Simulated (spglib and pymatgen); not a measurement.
Space group Cmcm (No. 63); a = 6.1663 Å, b = 25.4317 Å, c = 6.0789 Å, α = β = γ = 90.00°

| atom | site | symmetry | x | y | z |
|---|---|---|---|---|---|
| Pb | 4c | m2m | 0.0000 | 0.1747 | 0.7500 |
| Pb | 4c | m2m | 0.0000 | 0.4530 | 0.2500 |
| Pb | 4c | m2m | 0.0000 | 0.6526 | 0.2500 |
| Pb | 4c | m2m | 0.0000 | 0.0589 | 0.2500 |
| I | 4c | m2m | 0.0000 | 0.2502 | 0.2500 |
| F | 16h | 1 | 0.2686 | 0.3785 | 0.0186 |
| F | 8e | 2.. | 0.2273 | 0.0000 | 0.0000 |
| F | 4c | m2m | 0.0000 | 0.5627 | 0.2500 |

Do the factor-group analysis of the Γ-point phonons.

Point group mmm, 24 atoms in the primitive cell, 72 modes. Γ = 10Ag + 11B1g + 5B2g + 10B3g + 4Au + 11B1u + 11B2u + 10B3u. Acoustic: B1u + B2u + B3u. IR active: 10B1u + 10B2u + 9B3u. Raman active: 10Ag + 11B1g + 5B2g + 10B3g. Silent: 4Au. (Labels as in phonopy's character tables, standard setting.)

The structure is the DFT-relaxed one (GGA, GGA+U or r2SCAN) of Materials Project entry mp-28087. By spglib and pymatgen, symprec 0.01 Å.
